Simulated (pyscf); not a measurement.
Structures and frequencies: ωB97X-D3(BJ)/def2-SVP in PySCF.

Problem. For the elementary gas-phase step H₂N–SiH(NH₂)–SH (SMILES N[SiH](N)S) + H₂ (SMILES [H][H]) → H₂N–SiH₂–NH₂ (SMILES N[SiH2]N) + H₂S (SMILES S) (singlet surface; S–Si, H–H broken, H–Si, H–S formed), what barrier and reaction energy does ωB97M-D3(BJ)/def2-TZVP give, measured from the separated reactants?

Solution. ΔE‡ = 50.1 kcal/mol, ΔE = +12.7 kcal/mol. Zero-point energy shifts the barrier by +2.8 kcal/mol. It is a four-centre exchange, with an imaginary mode of 932i cm⁻¹. One saddle was located; it need not be the lowest between these sides.
